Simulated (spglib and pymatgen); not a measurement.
# Ti2NiP5: one structure

```cif
data_Ni4P20Ti8
_chemical_formula_sum 'Ti8 Ni4 P20'
_space_group_name_H-M_alt 'Pnma'
_space_group_IT_number 62
_space_group_name_Hall '-P 2ac 2n'
_cell_length_a 11.12747
_cell_length_b 3.32165
_cell_length_c 12.40655
_cell_angle_alpha 90.000
_cell_angle_beta 90.000
_cell_angle_gamma 90.000
loop_
_atom_site_label
_atom_site_type_symbol
_atom_site_symmetry_multiplicity
_atom_site_Wyckoff_symbol
_atom_site_fract_x
_atom_site_fract_y
_atom_site_fract_z
_atom_site_occupancy
Ti1 Ti 4 c 0.40370 0.25000 0.26590 1
Ti2 Ti 4 c 0.15620 0.25000 0.09900 1
Ni1 Ni 4 c 0.15520 0.25000 0.32930 1
P1 P 4 c 0.43360 0.25000 0.46470 1
P2 P 4 c 0.07390 0.75000 0.23130 1
P3 P 4 c 0.21730 0.25000 0.88690 1
P4 P 4 c 0.17570 0.25000 0.62550 1
P5 P 4 c 0.06230 0.25000 0.48220 1
```

Question: List the strongest reflections for Fe Kα radiation (λ = 1.93735 Å).

Answer: Simulated powder pattern, Fe Kα, λ = 1.93735 Å (kinematic, ideal powder, no thermal factors, no anomalous dispersion; the 30 strongest lines at most, above 1 %, up to 2θ = 90°):

```json
[
 {"2θ (°)": "17.97", "I/Imax (%)": "21", "hkl": "(002)"},
 {"2θ (°)": "20.60", "I/Imax (%)": "11", "hkl": "(102)"},
 {"2θ (°)": "22.00", "I/Imax (%)": "22", "hkl": "(201)"},
 {"2θ (°)": "35.14", "I/Imax (%)": "37", "hkl": "(011)"},
 {"2θ (°)": "37.84", "I/Imax (%)": "18", "hkl": "(104)"},
 {"2θ (°)": "39.71", "I/Imax (%)": "28", "hkl": "(210)"},
 {"2θ (°)": "40.76", "I/Imax (%)": "35", "hkl": "(400)"},
 {"2θ (°)": "41.07", "I/Imax (%)": "21", "hkl": "(303)"},
 {"2θ (°)": "41.90", "I/Imax (%)": "86", "hkl": "(204)"},
 {"2θ (°)": "43.90", "I/Imax (%)": "22", "hkl": "(212)"},
 {"2θ (°)": "44.87", "I/Imax (%)": "14", "hkl": "(402)"},
 {"2θ (°)": "45.17", "I/Imax (%)": "11", "hkl": "(113)"},
 {"2θ (°)": "47.05", "I/Imax (%)": "42", "hkl": "(311)"},
 {"2θ (°)": "48.73", "I/Imax (%)": "11", "hkl": "(213)"},
 {"2θ (°)": "51.71", "I/Imax (%)": "15", "hkl": "(114)"},
 {"2θ (°)": "54.03", "I/Imax (%)": "81", "hkl": "(410)"},
 {"2θ (°)": "54.89", "I/Imax (%)": "40", "hkl": "(411)"},
 {"2θ (°)": "54.96", "I/Imax (%)": "100", "hkl": "(214)"},
 {"2θ (°)": "56.03", "I/Imax (%)": "11", "hkl": "(305)"},
 {"2θ (°)": "57.41", "I/Imax (%)": "19", "hkl": "(412)"},
 {"2θ (°)": "59.34", "I/Imax (%)": "46", "hkl": "(115)"},
 {"2θ (°)": "60.10", "I/Imax (%)": "17", "hkl": "(314)"},
 {"2θ (°)": "64.78", "I/Imax (%)": "23", "hkl": "(504)"},
 {"2θ (°)": "67.13", "I/Imax (%)": "13", "hkl": "(315)"},
 {"2θ (°)": "67.21", "I/Imax (%)": "10", "hkl": "(107)"},
 {"2θ (°)": "70.05", "I/Imax (%)": "26", "hkl": "(513)"},
 {"2θ (°)": "70.71", "I/Imax (%)": "15", "hkl": "(216)"},
 {"2θ (°)": "71.36", "I/Imax (%)": "47", "hkl": "(020)"},
 {"2θ (°)": "74.97", "I/Imax (%)": "26", "hkl": "(604)"},
 {"2θ (°)": "86.33", "I/Imax (%)": "21", "hkl": "(224)"}
]
```

Structure: Materials Project mp-505081, relaxed with DFT. Analysis: spglib and pymatgen, 0.01 Å.
